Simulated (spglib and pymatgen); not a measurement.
## Zr$_{2}$Fe$_{3}$Si: one structure

Space group P6₃/mmc (No. 194); a = 4.979 Å, b = 4.979 Å, c = 8.163 Å, α = 90.00°, β = 90.00°, γ = 120.00°

| atom | site | symmetry | x | y | z |
|---|---|---|---|---|---|
| Zr | 4f | 3m. | 0.3333 | 0.6667 | 0.0633 |
| Fe | 6h | mm2 | 0.3388 | 0.1694 | 0.2500 |
| Si | 2a | -3m. | 0.0000 | 0.0000 | 0.0000 |

**Question.** List the strongest reflections for Ag Kα radiation (λ = 0.560885 Å).

**Answer.** Simulated powder pattern, Ag Kα, λ = 0.560885 Å (kinematic, ideal powder, no thermal factors, no anomalous dispersion; the 30 strongest lines at most, above 1 %, up to 2θ = 30°):

```tsv
2θ (°)	d (Å)	I/Imax (%)	hkl
7.46	4.312	7.5	(1 0 -1 0)
10.86	2.964	18	(1 0 -1 2)
12.94	2.490	36	(1 1 -2 0)
14.00	2.301	100	(1 0 -1 3)
14.95	2.156	24	(2 0 -2 0)
15.16	2.125	92	(1 1 -2 2)
15.46	2.085	86	(2 0 -2 1)
15.80	2.041	12	(0004)
16.92	1.906	3.7	(2 0 -2 2)
17.49	1.845	4.1	(1 0 -1 4)
21.17	1.527	7.0	(1 0 -1 5)
21.35	1.514	7.6	(2 1 -3 2)
21.81	1.482	2.0	(2 0 -2 4)
22.50	1.437	7.8	(3 0 -3 0)
23.14	1.398	43	(2 1 -3 3)
23.79	1.361	6.6	(0006)
23.88	1.356	24	(3 0 -3 2)
24.89	1.302	39	(2 0 -2 5)
24.97	1.297	2.4	(1 0 -1 6)
25.44	1.274	3.5	(2 1 -3 4)
26.04	1.245	28	(2 2 -4 0)
28.14	1.153	6.8	(2 1 -3 5)
28.21	1.151	9.6	(2 0 -2 6)
28.29	1.148	2.2	(3 1 -4 2)
28.85	1.126	3.1	(1 0 -1 7)
29.68	1.095	20	(3 1 -4 3)
```

Coordinates from mp-16336 of the Materials Project (computed, not measured). Analysis: spglib and pymatgen, 0.01 Å.
